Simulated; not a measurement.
# armchair graphene nanoribbon (N = 6, H edges): bands by functional and under strain, part 3 of 4

What gap, if any, does the armchair graphene nanoribbon (N = 6, H edges) have, and how does it change with the functional and under strain?

DFT PBE, plane waves, PAW; relaxation of a wire's period (the session's first sound run).

So far, band gap (eV): step 3 (the perfect wire, PBE) 1.11; step 4 (another level of theory, level LDA, cutoff 420 eV, LDA PBE) 1.10; step 5 (levels at the same atoms, level PBEsol, cutoff 420 eV, PBEsol PBE) 1.11; step 6 (another level of theory, level r2SCAN, cutoff 500 eV, r2SCAN PBE) 1.20.

### Step 7. Another level of theory, level HSE06, cutoff 420 eV

This step: DFT HSE06, plane waves, PAW; levels of a perfect wire at the PBE geometry.

The atoms stay at the PBE geometry and the functional changes. HSE06 mixes in a quarter of short-range exact exchange, which removes part of the self-interaction that closes gaps; it is dear, so the mesh is thinner and no path is run. Against the first PBE run of this kind, the mesh along the wire has 7 points against 19.

input.yaml

```yaml
crystal:
  lattice:
    - [15.002, 0.0, 0.0]
    - [0.0, 7.0, 0.0]
    - [0.0, 0.0, 4.3118166752]
  atoms:
    - { symbol: C, position: [0.296865116, 0.5, 0.007077214] }
    - { symbol: C, position: [0.45861697, 0.5, 0.000435024] }
    - { symbol: C, position: [0.623195481, 0.5, 0.998311198] }
    - { symbol: C, position: [0.296865116, 0.5, 0.32625612] }
    - { symbol: C, position: [0.45861697, 0.5, 0.33289831] }
    - { symbol: C, position: [0.623195481, 0.5, 0.335022136] }
    - { symbol: H, position: [0.767085668, 0.5, 0.38817796] }
    - { symbol: H, position: [0.232914332, 0.5, 0.445155373] }
    - { symbol: C, position: [0.376804519, 0.5, 0.498311198] }
    - { symbol: C, position: [0.54138303, 0.5, 0.500435024] }
    - { symbol: C, position: [0.703134884, 0.5, 0.507077214] }
    - { symbol: C, position: [0.376804519, 0.5, 0.835022136] }
    - { symbol: C, position: [0.54138303, 0.5, 0.83289831] }
    - { symbol: C, position: [0.703134884, 0.5, 0.82625612] }
    - { symbol: H, position: [0.232914332, 0.5, 0.88817796] }
    - { symbol: H, position: [0.767085668, 0.5, 0.945155373] }
kpoints:
  mp_grid: { grid: [1, 1, 7] }
scf:
  occupations: { method: fermi_dirac, width: 0.05 }
hamiltonian:
  xc: hse06
```

Started as:

```console
$ dft run input.yaml --threads 8 --pin off --max-ram 16384MiB --backend cpu --events-out ev --progress --plain --runs-dir out
```

Numbers of over 12 decimals in the logs are rounded to 6 here.

Output:

```text
exact exchange: scf.exx.singularity resolves to wigner_seitz, which cuts the screened interaction at the faces of the exchange supercell's Wigner-Seitz cell, so that each pair interacts once, at the shortest of its separations (the periodic images that this leaves out come, for a point-like exchange hole, to about 0.041 eV on a filled level). The cut falls within the interaction's reach, and what an exchange supercel [...]
[...]
Crystal: 16 atoms, lattice volume = 452.801 Å³
[...]
Fermi energy:    -1.177722 eV
[...]
--- Band table (eV) ---
  k-point 0: bands = [... 22 lower, -5.5280, -3.5266, -3.1413, -1.9325, -0.4228]
  k-point 1: bands = [... 22 lower, -5.7016, -4.2714, -3.2522, -2.9546, 0.5939]
  k-point 2: bands = [... 22 lower, -5.6226, -5.3832, -4.3441, -3.6116, 0.9242]
  k-point 3: bands = [... 22 lower, -6.6272, -5.6943, -4.7636, -4.1735, 1.2843]
  guard bands above this table: 15 of the run's 42 bands. The solve was not asked for them (output.publish_guard_bands: true or output.eigenvalues: true publishes all)
[key lines of the parts left out:]
Free energy (F): -3074.640242 eV
```

It took 13 s on 8 threads of Arm Neoverse V2, shared host; peak memory 3.5 GiB; 87 s of CPU time.

The gap is 1.51 eV, against 1.11 eV under PBE at the relaxed period.

### Step 8. The series together

Times are for 8 threads of Arm Neoverse V2, shared host. The series side by side:

```
no.   level  band gap (eV)   time  memory (GiB)
  1     LDA          1.099  5.6 s           1.2
  2  PBEsol          1.109  5.6 s           1.2
  3  r2SCAN          1.199   11 s           2.1
  4   HSE06          1.510   13 s           3.5
```

### Step 9. Strain along the wire, period over the relaxed period 0.94, k-mesh 1×1×15

This step: DFT PBE, plane waves, PAW; relaxation at a fixed period.

The period is set to 0.94 times the relaxed one and the atoms relax within it: strain changes bond lengths and angles, which shifts the bands against each other. Against the first PBE run of this kind, the mesh along the wire has 15 points against 19.

The cell differs from the one that the last finished run ended in (c 4.312 → 4.053 Å).

input.yaml, as its differences from that of step 7:

```diff
@@ -4,3 +4,3 @@
     - [0.0, 7.0, 0.0]
-    - [0.0, 0.0, 4.3118166752]
+    - [0.0, 0.0, 4.0531076747]
   atoms:
@@ -23,3 +23,4 @@
 kpoints:
-  mp_grid: { grid: [1, 1, 7] }
+  mp_grid: { grid: [1, 1, 15] }
+  band_path: { path: ["Γ", Z], npoints: 50 }
 scf:
@@ -27,2 +28,7 @@
 hamiltonian:
-  xc: hse06
+  xc: pbe
+relax:
+  max_steps: 40
+  f_tol: 0.02
+output:
+  stress: true
```

Output:

```text
Warning: output.stress: scf.convergence.dr2_threshold = 1e-7 eV (the SCF's general default) is looser than the 1.6e-9 eV advised for a printed stress (1e-10 eV for each atom of the cell: 16). What an SCF threshold leaves in a stress goes as its square root, and in the free energy as the threshold itself, and one threshold admits the most on a small cell: [figures from the program's tests cut] Every solve of this run  [...]
[...]
Crystal: 16 atoms, lattice volume = 425.633 Å³
Basis set: ecut = 420 eV, 8325 PW (Γ), exchange–correlation on 216×96×60 points (8 copies of the dense FFT grid, shifted against one another)
Bands: 42, of which v1, the nominal top of the filled ones, is band 26 counted from 1 (25 counted from 0)
Symmetry: 8 space group operations
[...]
k-points: 8 of 15
[...]
SCF iter   1: F=—  HF=-3073.072471 eV  |F-HF|=—  |Δ(HF+E_count)|=         —  Δρ=2.66e-3  dr2=8.35e-2  ethr=1.77e-3  ⟨swp⟩=10.0  Hψ=2066  notcnv=0  defer=44
[...]
SCF iter   6: F=-3073.059064 eV  HF=-3073.059063 eV  |F-HF|=4.57e-7  |Δ(HF+E_count)|=   7.66e-5  Δρ=2.62e-5  dr2=1.87e-6  ethr=1.92e-8  ⟨swp⟩=5.0  Hψ=1061  notcnv=0
SCF 1 converged in 6 iterations: F = -3073.059064 eV  dr2 = 1.87e-6
[...]
relax step   1: F+E_penalty+E_count = -3073.05906380 eV  Δ(F+E_penalty+E_count) = +0.000e0 eV  max|allowed force component| = 2.860e0 eV/Å  Δτ_max = 0.0000 Å  (6 SCF iters, dr2 threshold 1.00e-5 eV, accepted)
[...]
SCF iter   5: F=-3073.327425 eV  HF=-3073.327426 eV  |F-HF|=1.29e-6  |Δ(HF+E_count)|=   5.94e-5  Δρ=8.50e-5  dr2=1.85e-5  ethr=1.92e-7  ⟨swp⟩=3.5  Hψ=1177  notcnv=0
SCF 2 converged in 5 iterations: F = -3073.327425 eV  dr2 = 1.85e-5
[...]
relax step   2: F+E_penalty+E_count = -3073.32742462 eV  Δ(F+E_penalty+E_count) = -2.684e-1 eV  max|allowed force component| = 6.751e-1 eV/Å  Δτ_max = 0.0564 Å  (5 SCF iters, dr2 threshold 1.00e-4 eV, accepted)
SCF iter   1: F=—  HF=-3073.363980 eV  |F-HF|=—  |Δ(HF+E_count)|=         —  Δρ=2.81e-3  dr2=1.91e-2  ethr=4.63e-4  ⟨swp⟩=3.4  Hψ=748  notcnv=0  defer=76
[...]
SCF iter   5: F=-3073.359265 eV  HF=-3073.359266 eV  |F-HF|=4.17e-7  |Δ(HF+E_count)|=   1.53e-5  Δρ=2.21e-5  dr2=1.82e-6  ethr=5.48e-8  ⟨swp⟩=3.4  Hψ=1142  notcnv=0
SCF 3 converged in 5 iterations: F = -3073.359265 eV  dr2 = 1.82e-6
[...]
relax step   3: F+E_penalty+E_count = -3073.35926533 eV  Δ(F+E_penalty+E_count) = -3.184e-2 eV  max|allowed force component| = 1.585e-1 eV/Å  Δτ_max = 0.0215 Å  (5 SCF iters, dr2 threshold 2.85e-5 eV, accepted)
[...]
relax step   4: F+E_penalty+E_count = -3073.36025006 eV  Δ(F+E_penalty+E_count) = -9.847e-4 eV  max|allowed force component| = 2.198e-2 eV/Å  Δτ_max = 0.0034 Å  (4 SCF iters, dr2 threshold 1.57e-6 eV, accepted)
SCF iter   1: F=—  HF=-3073.360201 eV  |F-HF|=—  |Δ(HF+E_count)|=         —  Δρ=5.35e-5  dr2=8.90e-6  ethr=1.33e-7  ⟨swp⟩=2.0  Hψ=619  notcnv=0  defer=72
[...]
SCF iter   4: F=-3073.360275 eV  HF=-3073.360275 eV  |F-HF|=3.18e-9  |Δ(HF+E_count)|=   7.62e-8  Δρ=1.86e-6  dr2=9.83e-9  ethr=1.92e-10  ⟨swp⟩=5.0  Hψ=1073  notcnv=0
SCF 5 converged in 4 iterations: F = -3073.360275 eV  dr2 = 9.83e-9
relax step   5: F+E_penalty+E_count = -3073.36027537 eV  Δ(F+E_penalty+E_count) = -2.530e-5 eV  max|allowed force component| = 1.249e-3 eV/Å  Δτ_max = 0.0004 Å  (4 SCF iters, accepted)
[...]
the band table was solved once a step of the walk had ended and its energy, with any forces and stress, was formed, with the checks that follow a solve (2483 applications of the Hamiltonian). They found nothing against the state; the energy, forces and stress were not computed again (output.eigenvalues in the input reference)
[...]
SCF converged after 4 iterations
Free energy (F): -3073.360275 eV
[...]
Internal energy: -3073.359830 eV  (E = F + TS)
E sigma→0 (E₀):  -3073.360053 eV
Entropy (-TS):   -0.000446 eV (-0.028 meV/atom)
Fermi energy:    -0.716659 eV
[...]
--- Forces (eV/Å), atoms counted from 1 ---
  atom   1  C      0.00089388    -0.00000000    -0.00124865
  atom   2  C     -0.00073126     0.00000000    -0.00031989
  atom   3  C      0.00107751     0.00000000     0.00055131
  atom   4  C      0.00089388    -0.00000000     0.00124865
  atom   5  C     -0.00073126    -0.00000000     0.00031989
  atom   6  C      0.00107751     0.00000000    -0.00055131
  atom   7  H     -0.00019636     0.00000000    -0.00000190
  atom   8  H      0.00019636    -0.00000000     0.00000190
  atom   9  C     -0.00107751    -0.00000000     0.00055131
  atom  10  C      0.00073126     0.00000000    -0.00031989
  atom  11  C     -0.00089388     0.00000000    -0.00124865
  atom  12  C     -0.00107751     0.00000000    -0.00055131
  atom  13  C      0.00073126     0.00000000     0.00031989
  atom  14  C     -0.00089388     0.00000000     0.00124865
  atom  15  H      0.00019636    -0.00000000    -0.00000190
  atom  16  H     -0.00019636     0.00000000     0.00000190
  max |Σ_I F_I| component: 2.17e-19 eV/Å
--- Stress (GPa, compression-positive) ---
        0.000268       0.000000      -0.000000
        0.000000       0.106753      -0.000000
       -0.000000      -0.000000      14.840786
  P = ⅓ Tr σ = 4.9826 GPa (49.826 kbar)
--- Band table (eV; the first three rows and the last of 8) ---
  k-point 0: bands = [... 22 lower, -4.1495, -2.8039, -2.2955, -0.9778, -0.4555, 0.8702, 1.2375, 1.6500, ... 12 higher]
  k-point 1: bands = [... 22 lower, -4.1634, -2.8126, -2.5169, -1.4212, -0.0291, 1.1154, 1.1952, 1.6891, ... 12 higher]
  k-point 2: bands = [... 22 lower, -4.2462, -3.0451, -2.8388, -2.0563, 0.5588, 1.0836, 1.7127, 1.8065, ... 12 higher]
  k-point 7: bands = [... 22 lower, -5.4950, -5.0334, -3.9602, -3.6817, 1.2088, 1.5182, 3.3633, 3.5507, ... 12 higher]
--- Relaxed structure (5 steps of the walk, 5 accepted, 0 SCFs on fresh bases) ---
  F+E_penalty+E_count = -3073.36027537 eV   max|allowed force component| = 1.249e-3 eV/Å
  atoms:
    - { symbol: C, position: [0.293474, 0.500000, 0.00114167] }
    - { symbol: C, position: [0.458160, 0.500000, -0.00235232] }
    - { symbol: C, position: [0.624591, 0.500000, 0.995873] }
    - { symbol: C, position: [0.293474, 0.500000, 0.332192] }
    - { symbol: C, position: [0.458160, 0.500000, 0.335686] }
    - { symbol: C, position: [0.624591, 0.500000, 0.337460] }
    - { symbol: H, position: [0.769463, 0.500000, 0.371349] }
    - { symbol: H, position: [0.230537, 0.500000, 0.461984] }
    - { symbol: C, position: [0.375409, 0.500000, 0.495873] }
    - { symbol: C, position: [0.541840, 0.500000, 0.497648] }
    - { symbol: C, position: [0.706526, 0.500000, 0.501142] }
    - { symbol: C, position: [0.375409, 0.500000, 0.837460] }
    - { symbol: C, position: [0.541840, 0.500000, 0.835686] }
    - { symbol: C, position: [0.706526, 0.500000, 0.832192] }
    - { symbol: H, position: [0.230537, 0.500000, 0.871349] }
    - { symbol: H, position: [0.769463, 0.500000, 0.961984] }
```

The job ended after 8.5 s (8 threads; peak memory 1.2 GiB; 62 s of CPU time).

Relaxation path:

```
step  energy less that of the first step (eV)  largest force component (eV/Å)
   1                                   0.0000                          2.8596
   2                                  -0.2684                          0.6751
   3                                  -0.3002                          0.1585
   4                                  -0.3012                          0.0220
   5                                  -0.3012                          0.0012
```

The run keeps the 8 symmetry operations that it works with, so distortions that break them were not tested.

The atoms that moved most (Å):

```
atom      dx     dy      dz  length
 H16   0.036  0.000   0.068   0.077
  H8  -0.036  0.000   0.068   0.077
  H7   0.036  0.000  -0.068   0.077
 H15  -0.036  0.000  -0.068   0.077
  C1  -0.051  0.000  -0.024   0.056
 C11   0.051  0.000  -0.024   0.056
  C4  -0.051  0.000   0.024   0.056
 C14   0.051  0.000   0.024   0.056
```

Final coordinates:

```xyz
16
Lattice="15.0020 0.0000 0.0000 0.0000 7.0000 0.0000 0.0000 0.0000 4.0531" Properties=species:S:1:pos:R:3
C     4.4027    3.5000    0.0046
C     6.8733    3.5000   -0.0095
C     9.3701    3.5000    4.0364
C     4.4027    3.5000    1.3464
C     6.8733    3.5000    1.3606
C     9.3701    3.5000    1.3678
H    11.5435    3.5000    1.5051
H     3.4585    3.5000    1.8725
C     5.6319    3.5000    2.0098
C     8.1287    3.5000    2.0170
C    10.5993    3.5000    2.0312
C     5.6319    3.5000    3.3943
C     8.1287    3.5000    3.3871
C    10.5993    3.5000    3.3730
H     3.4585    3.5000    3.5317
H    11.5435    3.5000    3.8990
```

Numbers from this step:

```
energy at zero smearing : -3073.3601 eV
band gap                : 0.5223 eV
```

The electronic bands at the labelled points (eV, zero at the Fermi level):

```
  point  band 23  band 24  band 25  band 26  band 27  band 28  band 29  band 30
      Γ    -3.43    -2.09    -1.58    -0.26     0.26     1.59     1.95     2.37
halfway    -4.01    -3.46    -2.46    -2.27     1.61     2.28     2.92     3.51
      Z    -4.55    -4.55    -3.10    -3.10     2.07     2.07     4.36     4.36
```

The gap is 0.522 eV, against 1.11 eV under PBE at the relaxed period.

### Step 10. At a strained period, period over the relaxed period 1.1, k-mesh 1×1×13

The period is set to 1.1 times the relaxed one and the atoms relax within it: strain changes bond lengths and angles, which shifts the bands against each other. Against the first PBE run of this kind, the mesh along the wire has 13 points against 19.

The cell differs from the one that the last finished run ended in (c 4.053 → 4.743 Å).

input.yaml, as its differences from that of step 9:

```diff
@@ -4,3 +4,3 @@
     - [0.0, 7.0, 0.0]
-    - [0.0, 0.0, 4.0531076747]
+    - [0.0, 0.0, 4.7429983427]
   atoms:
@@ -23,3 +23,3 @@
 kpoints:
-  mp_grid: { grid: [1, 1, 15] }
+  mp_grid: { grid: [1, 1, 13] }
   band_path: { path: ["Γ", Z], npoints: 50 }
```

Output:

```text
[...]
Crystal: 16 atoms, lattice volume = 498.081 Å³
Basis set: ecut = 420 eV, 9719 PW (Γ), exchange–correlation on 216×96×64 points (8 copies of the dense FFT grid, shifted against one another)
Bands: 42, of which v1, the nominal top of the filled ones, is band 26 counted from 1 (25 counted from 0)
Symmetry: 8 space group operations
[...]
- { symbol: H, position: [0.234705, 0.5, 0.413351] }
    - { symbol: C, position: [0.377748, 0.5, 0.496969] }
    - { symbol: C, position: [0.540956, 0.5, 0.499761] }
    - { symbol: C, position: [0.699209, 0.5, 0.516634] }
    - { symbol: C, position: [0.377748, 0.5, 0.836364] }
    - { symbol: C, position: [0.540956, 0.5, 0.833572] }
    - { symbol: C, position: [0.699209, 0.5, 0.816699] }
    - { symbol: H, position: [0.234705, 0.5, 0.919982] }
    - { symbol: H, position: [0.765295, 0.5, 0.913351] }
[key lines of the parts left out:]
SCF converged after 5 iterations
Free energy (F): -3072.088709 eV
Fermi energy:    -1.671975 eV
P = ⅓ Tr σ = -5.2092 GPa (-52.092 kbar)
```

Elapsed: 9.3 s, on 8 threads; peak memory 1.4 GiB.

The steps of the relaxation:

```
step  energy less that of the first step (eV)  largest force component (eV/Å)
   1                                   0.0000                          1.6498
   2                                  -0.4365                          0.7129
   3                                  -0.4827                          0.1202
   4                                  -0.4838                          0.0611
   5                                  -0.4840                          0.0094
```

The run keeps the 8 symmetry operations that it works with, so distortions that break them were not tested.

The atoms that moved most (Å):

```
atom      dx     dy      dz  length
  H7  -0.027  0.000   0.151   0.153
 H15   0.027  0.000   0.151   0.153
  H8   0.027  0.000  -0.151   0.153
 H16  -0.027  0.000  -0.151   0.153
  C4   0.059  0.000  -0.045   0.074
 C14  -0.059  0.000  -0.045   0.074
 C11  -0.059  0.000   0.045   0.074
  C1   0.059  0.000   0.045   0.074
```

Final coordinates:

```xyz
16
Lattice="15.0020 0.0000 0.0000 0.0000 7.0000 0.0000 0.0000 0.0000 4.7430" Properties=species:S:1:pos:R:3
C     4.5125    3.5000    0.0789
C     6.8866    3.5000   -0.0011
C     9.3350    3.5000    4.7286
C     4.5125    3.5000    1.5021
C     6.8866    3.5000    1.5821
C     9.3350    3.5000    1.5954
H    11.4810    3.5000    1.9920
H     3.5210    3.5000    1.9605
C     5.6670    3.5000    2.3571
C     8.1154    3.5000    2.3704
C    10.4895    3.5000    2.4504
C     5.6670    3.5000    3.9669
C     8.1154    3.5000    3.9536
C    10.4895    3.5000    3.8736
H     3.5210    3.5000    4.3635
H    11.4810    3.5000    4.3320
```

This step gave:

| Item | Value |
| --- | --- |
| band gap | 1.933 eV |

The electronic bands at the labelled points (eV, zero at the Fermi level):

```
  point  band 23  band 24  band 25  band 26  band 27  band 28  band 29  band 30
      Γ    -3.10    -2.44    -1.04    -0.99     0.95     1.32     1.73     3.04
halfway    -3.45    -3.00    -2.19    -1.37     1.58     2.27     3.15     3.43
      Z    -3.79    -3.79    -2.17    -2.17     2.35     2.35     4.31     4.31
```

The gap is 1.93 eV, against 1.11 eV under PBE at the relaxed period.

(Continued in part 4 of 4.)

[Logs are printed without paths, hosts, clocks, repeated set-up lines and the standing remarks that a program may print on its own settings, such as how far it seeks lower states.]

[Hosts, paths, dates, database ids (printed as entryN), source tags and the programs' standing remarks are cut or masked in the printed files.]
